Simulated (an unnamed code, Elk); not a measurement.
**NaCuPd2: X-ray structure factors from the self-consistent density**

The structure of NaCuPd2 used here is made up (a known structure type with other elements) and was relaxed beforehand with PBEsol. The aim is the Fourier transform of its all-electron density, F(hkl), set beside the sum over free spherical atoms that refinements use.

Calculated with Elk 11.2.3 (patched build); DFT, PBE, all-electron APW+lo, Dirac cores, scalar-relativistic bands, static density, no spin.

The structure was built from a prototype and need not be the compound's stable phase.

### 1. The structure

Symmetry: R3m, No. 160, trigonal system. Conventional cell: a = 2.740 Å, b = 2.740 Å, c = 27.784 Å, α = 90.00°, β = 90.00°, γ = 120.00°. Nearest to Pd lie 9 Pd at 2.74 to 2.79 Å and 3 Na at 2.90 Å. Nearest to Pd lie 3 Cu at 2.59 Å and 9 Pd at 2.74 to 2.79 Å. Nearest to Cu lie 3 Pd at 2.59 Å and 6 Cu at 2.74 Å and 3 Na at 2.95 Å. Nearest to Na lie 6 Na at 2.74 Å and 3 Pd at 2.90 Å and 3 Cu at 2.95 Å. Farther neighbours are not listed.

### 2. Ground state and structure factors

An all-electron density is needed, since X-rays see the cores too. Task 0 finds the density and task 195 Fourier-transforms it; tshift is off so that phases refer to the origin typed.

Input file elk.in:

```
tasks
  0
  195

xctype
  20

spinpol
  .false.

rgkmax
  7.0

gmaxvr
  14.0

lmaxo
  7

lmaxapw
  8

swidth
  0.002

tshift
  .false.

ramdisk
  .false.

hmaxvr
  5.5

maxscl
  120

epspot
  1e-06

sppath
  './'

avec
  2.58923347358 1.49489464297 17.50128648072
  -2.58923347358 1.49489464297 17.50128648072
  0.00000000000 -2.98978928594 17.50128648072

atoms
  3
  'Pd.in'
  2
  0.2464126113 0.2464126113 0.2464126113   0.000000 0.000000 0.000000
  0.4971217693 0.4971217693 0.4971217693   0.000000 0.000000 0.000000
  'Cu.in'
  1
  0.7567034429 0.7567034429 0.7567034429   0.000000 0.000000 0.000000
  'Na.in'
  1
  1.0005288165 1.0005288165 1.0005288165   0.000000 0.000000 0.000000

ngridk
  9 9 9
```

Command:

```console
$ OMP_NUM_THREADS=4 elk
```

Numbers of over 12 decimals in the logs are rounded to 6 here.

The program printed:

```text
┌─────────────────────────┐
│ Elk code version 11.2.3 │
└─────────────────────────┘

All units are atomic (Hartree, Bohr, etc.)

┌─────────────────────────────────────────────────┐
│ Ground-state run starting from atomic densities │
└─────────────────────────────────────────────────┘

Lattice vectors :
   2.589233474       1.494894643       17.50128648
  -2.589233474       1.494894643       17.50128648
   0.000000000      -2.989789286       17.50128648

Reciprocal lattice vectors :
   1.213329229      0.7005159568      0.1196709227
  -1.213329229      0.7005159568      0.1196709227
  0.8713097415E-17  -1.401031914      0.1196709227

Unit cell volume      :    406.4461581
Brillouin zone volume :   0.6102904616

Muffin-tin inner radius fraction :   0.1000000000E-01

Nuclei treated as point charges

Species : 1 (Pd)
 parameters loaded from : Pd.in
 name : palladium
 nuclear charge    :   -46.00000000
 electronic charge :    46.00000000
 atomic mass :    193991.7927
 muffin-tin radius :    2.517918183
 number of radial points in muffin-tin :    993
 inner part over the whole radius :   0.9877525029E-02
 number on inner part of muffin-tin    :    706
 approximate nuclear radius :   0.8586907259E-04
 number of mesh points to nuclear radius :    354
 atomic positions (lattice), magnetic fields (Cartesian) :
  1 :   0.24641261  0.24641261  0.24641261    0.00000000  0.00000000  0.00000000
  2 :   0.49712177  0.49712177  0.49712177    0.00000000  0.00000000  0.00000000

Species : 2 (Cu)
 parameters loaded from : Cu.in
 name : copper
 nuclear charge    :   -29.00000000
 electronic charge :    29.00000000
 atomic mass :    115837.2717
 muffin-tin radius :    2.324232169
 number of radial points in muffin-tin :    993
 inner part over the whole radius :   0.9986943803E-02
 number on inner part of muffin-tin    :    701
 approximate nuclear radius :   0.7406004541E-04
 number of mesh points to nuclear radius :    337
 atomic positions (lattice), magnetic fields (Cartesian) :
  1 :   0.75670344  0.75670344  0.75670344    0.00000000  0.00000000  0.00000000

Species : 3 (Na)
 parameters loaded from : Na.in
 name : sodium
 nuclear charge    :   -11.00000000
 electronic charge :    11.00000000
 atomic mass :    41907.78703
 muffin-tin radius :    2.200000000
 number of radial points in muffin-tin :    793
 inner part over the whole radius :   0.9883648912E-02
 number on inner part of muffin-tin    :    551
 approximate nuclear radius :   0.5574345702E-04
 number of mesh points to nuclear radius :    238
 atomic positions (lattice), magnetic fields (Cartesian) :
  1 :   0.00052882  0.00052882  0.00052882    0.00000000  0.00000000  0.00000000

Total number of atoms per unit cell :    4
Total muffin-tin volume :    230.9296364
 ratio of muffin-tin to unit cell volume :   0.5681678417

Spin treatment :
 spin-unpolarised

Number of Bravais lattice symmetries :   12
Number of crystal symmetries         :    6
Crystal has no inversion symmetry
Complex Hermitian eigensolver will be used

k-point grid :      9     9     9
k-point offset :    0.000000000       0.000000000       0.000000000
k-point set is reduced with full crystal symmetry group
Total number of k-points :      165

Muffin-tin radius times maximum |G+k| :    7.000000000
 using average radius
Maximum |G+k| for APW functions       :    2.928849296
Maximum (1/2)|G+k|²                   :    4.289079099
Maximum |G| for potential and density :    14.00000000
Constant for pseudocharge density :    9
 order of it for each species :   16  16  16
 order of it for pair densities of each species (exact exchange by exxq0 0: 17) :   11   9   7
Radial integration step length :    1

G-vector grid sizes :     80    80    80
Number of G-vectors :    18875

Maximum angular momentum used for
 APW functions            :    8
 outer part of muffin-tin :    7
 inner part of muffin-tin :    2

Total nuclear charge    :   -132.0000000
Total core charge       :    70.00000000
Total valence charge    :    62.00000000
[...]
electron entropic           :    -0.18762560935797E-02
 total energy                :     -11911.273373064

Density of states at Fermi energy :    152.5742193
 (states/Hartree/unit cell)

Estimated indirect band gap :   0.6110943594E-04
 from k-point 7 to k-point 24
Estimated direct band gap   :   0.1127263091E-02
 at k-point 4

Charges :
 core                        :    70.00000000
 valence                     :    62.00000000
 interstitial                :    5.201045472
 muffin-tins (core leakage)
  species : 1 (Pd)
   atom 1                    :    44.42520215     ( -0.6789317162E-06)
   atom 2                    :    44.03801299     ( -0.6789228948E-06)
  species : 2 (Cu)
[...]
species : 3 (Na)
[...]
total in muffin-tins        :    126.7989545
 total calculated charge     :    131.9993193
 total charge                :    132.0000000
 error                       :   0.6806863213E-03

RMS change in Kohn-Sham potential (target) :   0.6696710102     (  0.1000000000E-05)
Absolute change in total energy (target)   :   0.8252603695     (  0.1000000000E-03)

[... loops 3 to 21 left out ...]

┌──────────────────┐
│ Loop number : 22 │
└──────────────────┘

Energies :
 Fermi                       :     0.218724
 sum of occupied eigenvalues :     -7068.7063759821
 electron kinetic            :      12386.954221300
 core electron kinetic       :      11807.525933461
 Coulomb                     :     -23928.026993785
 Coulomb potential           :     -18972.978550376
 nuclear-nuclear             :     -1133.0851037334
 electron-nuclear            :     -26662.024518046
 Hartree                     :      3867.0826279949
 Madelung                    :     -14441.537718597
 xc potential                :     -482.68204690634
 exchange                    :     -363.73783800412
 correlation                 :     -6.719738
 electron entropic           :    -0.62634489474655E-03
 total energy                :     -11911.530975030

Density of states at Fermi energy :    45.70600536
 (states/Hartree/unit cell)

Estimated indirect band gap :   0.5555850959E-03
 from k-point 86 to k-point 82
Estimated direct band gap   :   0.1145646710E-02
 at k-point 104

Charges :
 core                        :    70.00000000
 valence                     :    62.00000000
 interstitial                :    3.942016768
 muffin-tins (core leakage)
  species : 1 (Pd)
[...]
species : 2 (Cu)
[...]
species : 3 (Na)
[...]
total in muffin-tins        :    128.0579832
 total calculated charge     :    131.9992989
 total charge                :    132.0000000
 error                       :   0.7011113671E-03

RMS change in Kohn-Sham potential (target) :   0.8317715294E-06 (  0.1000000000E-05)
Absolute change in total energy (target)   :   0.3143199319E-04 (  0.1000000000E-03)

Convergence targets achieved

┌──────────────────┐
│ Loop number : 23 │
└──────────────────┘

Energies :
 Fermi                       :     0.218725
 sum of occupied eigenvalues :     -7068.7063325454
 electron kinetic            :      12386.954240416
 core electron kinetic       :      11807.525952593
 Coulomb                     :     -23928.026986079
 Coulomb potential           :     -18972.978566337
 nuclear-nuclear             :     -1133.0851037334
 electron-nuclear            :     -26662.024485839
 Hartree                     :      3867.0826034926
 Madelung                    :     -14441.537702911
 xc potential                :     -482.68200662391
 exchange                    :     -363.73783686539
 correlation                 :     -6.719738
 electron entropic           :    -0.62634407119206E-03
 total energy                :     -11911.530947018

Density of states at Fermi energy :    45.70592367
 (states/Hartree/unit cell)

Estimated indirect band gap :   0.5555994258E-03
 from k-point 86 to k-point 82
Estimated direct band gap   :   0.1145668543E-02
 at k-point 104

Charges :
 core                        :    70.00000000
 valence                     :    62.00000000
 interstitial                :    3.942016605
 muffin-tins (core leakage)
  species : 1 (Pd)
[...]
atom 2                    :    44.97541890     ( -0.6794373668E-06)
  species : 2 (Cu)
   atom 1                    :    27.98997705     (  0.2396348848E-03)
  species : 3 (Na)
   atom 1                    :    10.15725470     ( -0.9715865623E-07)
 total in muffin-tins        :    128.0579834
 total calculated charge     :    131.9992989
 total charge                :    132.0000000
 error                       :   0.7011112456E-03

┌──────────────────────────────┐
│ Self-consistent loop stopped │
└──────────────────────────────┘

Warning : core states of species 2 leak from the muffin-tin :   0.2396348848E-03

Wrote STATE.OUT
```

Wall time 2.2 min (4 threads of Arm Neoverse V2, shared host); peak memory 0.36 GiB; 8 min of CPU time.

SFACRHO.OUT:

```text

h k l indices transformed by vhmat matrix:
   1.000000000       0.000000000       0.000000000    
   0.000000000       1.000000000       0.000000000    
   0.000000000       0.000000000       1.000000000    

      h      k      l  multipl.   |H|            Re(F)            Im(F)           |F|

      0      0      0      1   0.0000000       132.00000     -0.28710279E-16   132.00000    
     -1     -1     -1      1  0.35901277      -41.034669       14.253148       43.439571    
      1      1      1      1  0.35901277      -41.034669      -14.253148       43.439571    
     -2     -2     -2      1  0.71802554      -16.203004       5.4376542       17.091092    
      2      2      2      1  0.71802554      -16.203004      -5.4376542       17.091092    
      3      3      3      1   1.0770383      -13.035136       22.117744       25.673126    
     -3     -3     -3      1   1.0770383      -13.035136      -22.117744       25.673126    
      0     -1      0      3   1.4061335      -26.349234      -14.178963       29.921984    
      0      1      0      3   1.4061335      -26.349234       14.178963       29.921984    
     -1     -1      0      3   1.4213286      -14.538468       1.5504559       14.620909    
      1      0      1      3   1.4213286      -14.538468      -1.5504559       14.620909    
      4      4      4      1   1.4360511       97.486244      -6.1075426       97.677376    
     -4     -4     -4      1   1.4360511       97.486244       6.1075426       97.677376    
      2      1      1      3   1.4805501       100.97400      -1.9162620       100.99219    
     -2     -1     -1      3   1.4805501       100.97400       1.9162620       100.99219    
     -2     -2     -1      3   1.5234562      -18.619359      -16.689554       25.004435    
      2      1      2      3   1.5234562      -18.619359       16.689554       25.004435    
      2      2      3      3   1.6323682      -38.024598      -8.7487110       39.018073
```

Elk indexes on the primitive cell of elk.in and gives |H| = 4π sin θ/λ in inverse bohr. Below, one row stands for each form hkl of the conventional cell (m members, Friedel mates merged), F is for one primitive cell and the density is static (no thermal factor). Free-atom factors are Waasmaier and Kirfel's, and R is Σm||F|−|F'||/Σm|F|.

| hkl | m | sin θ/λ (Å⁻¹) | abs F, DFT | neutral atoms | diff. | abs of complex diff. |
| --- | --- | --- | --- | --- | --- | --- |
| 003 | 2 | 0.054 | 43.440 | 43.573 | -0.133 | 0.135 |
| 006 | 2 | 0.108 | 17.091 | 17.077 | +0.014 | 0.057 |
| 009 | 2 | 0.162 | 25.673 | 25.866 | -0.193 | 0.222 |
| 101 | 6 | 0.211 | 29.922 | 30.115 | -0.193 | 0.236 |
| 012 | 6 | 0.214 | 14.621 | 14.873 | -0.252 | 0.253 |
| 0 0 12 | 2 | 0.216 | 97.677 | 98.794 | -1.117 | 1.121 |
| 104 | 6 | 0.223 | 100.992 | 101.959 | -0.967 | 0.967 |
| 015 | 6 | 0.229 | 25.004 | 25.063 | -0.059 | 0.130 |
| 107 | 6 | 0.245 | 39.018 | 39.315 | -0.297 | 0.342 |
| 018 | 6 | 0.255 | 94.188 | 94.961 | -0.774 | 0.777 |
| 0 0 15 | 2 | 0.270 | 47.903 | 48.261 | -0.358 | 0.376 |
| 1 0 10 | 6 | 0.277 | 12.990 | 13.256 | -0.266 | 0.267 |
| 0 1 11 | 6 | 0.289 | 41.660 | 41.861 | -0.200 | 0.262 |
| 1 0 13 | 6 | 0.315 | 20.964 | 20.854 | +0.109 | 0.132 |

### 3. The highest occupied states alone

An energy window below the Fermi level keeps the highest occupied states, to see at which angles they scatter; shallow core shells can lie inside it and anion s states outside. No new self-consistency is needed.

elk.in: that of step 2 with these lines changed.

```diff
@@ -1,3 +1,2 @@
 tasks
-  0
   195
@@ -40,2 +39,5 @@
 
+wsfac
+  -0.222270 0.518720
+
 sppath
```

Command:

```console
$ OMP_NUM_THREADS=4 elk
```

The program printed:

```text
┌─────────────────────────────────┐
│ Elk code version 11.2.3 started │
└─────────────────────────────────┘

Info(readinput): the functional depends on the density's gradient
 muffin-tin radial points multiplied by    2.00000
 (not where nrmtscf is given)

┌────────────────────┐
│ Current task : 195 │
└────────────────────┘
Info(checkmt): changed muffin-tin radius of species 1 (Pd) from   2.6000 to   2.5179
Info(checkmt): changed muffin-tin radius of species 2 (Cu) from   2.4000 to   2.3242

Info(sfacrho): density structure factors written to SFACRHO.OUT

 Energy window :  -0.2222700000      0.5187200000

┌──────────────────┐
│ Elk code stopped │
└──────────────────┘
```

Wall time 8.2 s (4 threads); peak memory 0.19 GiB.

States within 12 eV below the Fermi level hold 32.00 electrons; any levels below the window count with the cores. Their amplitudes can exceed the total, where window and core parts have opposite phase:

| hkl | sin θ/λ (Å⁻¹) | abs F, window | abs F, all |
| --- | --- | --- | --- |
| 003 | 0.054 | 10.670 | 43.440 |
| 006 | 0.108 | 9.047 | 17.091 |
| 009 | 0.162 | 1.860 | 25.673 |
| 101 | 0.211 | 4.312 | 29.922 |
| 012 | 0.214 | 6.438 | 14.621 |
| 0 0 12 | 0.216 | 12.576 | 97.677 |
| 104 | 0.223 | 13.087 | 100.992 |
| 015 | 0.229 | 2.844 | 25.004 |
| 107 | 0.245 | 5.812 | 39.018 |
| 018 | 0.255 | 10.511 | 94.188 |

[end of part 1 of 2]

[Logs are printed without paths, hosts, clocks, repeated set-up lines and the standing remarks that a program may print on its own settings, such as how far it seeks lower states.]

[Hosts, paths, dates, database ids (printed as entryN), source tags and the programs' standing remarks are cut or masked in the printed files.]
